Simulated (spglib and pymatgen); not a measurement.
```
CELL_PARAMETERS angstrom
      2.29878    -7.59635     0.00000
      2.29878     7.59635     0.00000
      0.00000     0.00000    11.69103
ATOMIC_POSITIONS crystal
  K  0.24948 0.75052 0.25000
  K  0.75052 0.24948 0.75000
  Ca 0.00000 0.00000 0.00000
  Ca 0.00000 0.00000 0.50000
  I  0.63586 0.36414 0.05705
  I  0.36414 0.63586 0.94295
  I  0.36414 0.63586 0.55705
  I  0.63586 0.36414 0.44295
  I  0.92521 0.07479 0.25000
  I  0.07479 0.92521 0.75000
```

Compute the reciprocal basis b1, b2, b3 (a_i·b_j = 2π δ_ij).

rows in 1/Å:
```
 1.3666  -0.4136   0.0000
 1.3666   0.4136   0.0000
 0.0000   0.0000   0.5374
```

Zone volume 0.6075 Å⁻³.

How many irreducible k-points remain of a Γ-centred 10×10×4 mesh, with time reversal?

93 of 400.

The structure is the DFT-relaxed one (GGA, GGA+U or r2SCAN) of Materials Project entry mp-1205722. Analysis: spglib and pymatgen, 0.01 Å.
